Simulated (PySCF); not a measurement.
Gas-phase reaction: 2 AlCH3 + 6 CH3 = 2 AlH(CH3)2 + C4H10 (isobutane)

Computed with PySCF and rigid-rotor harmonic-oscillator thermochemistry at 1 bar. † marks an energy on the PBE0/def2-TZVP geometry and frequencies; other levels use their own. 6-31G* has spherical d functions here. Open shells (unrestricted): CH3 (multiplicity 2); the rest are closed-shell singlets. B3LYP is the form with VWN-RPA correlation. AlCH3, AlH(CH3)2: computed as isolated molecules; such fragments, hydroxides, amides, oligomers or adducts are transient or little studied in the gas.

B3LYP/6-31G* gives ΔH°(298 K) = -1306 kJ.

**Question.** What do HF/6-31G*, BLYP/def2-TZVP†, PBE0/def2-SVP† give?

**Answer.** HF/6-31G*: -941 kJ; BLYP/def2-TZVP†: -1226 kJ; PBE0/def2-SVP†: -1390 kJ. For scale, ΔH°(298 K) is -1306 kJ at this level, -1379 kJ at ωB97M-V/def2-TZVP†, and runs from -1641 to -922 kJ over the 17 levels computed († marks an energy on the PBE0/def2-TZVP geometry).
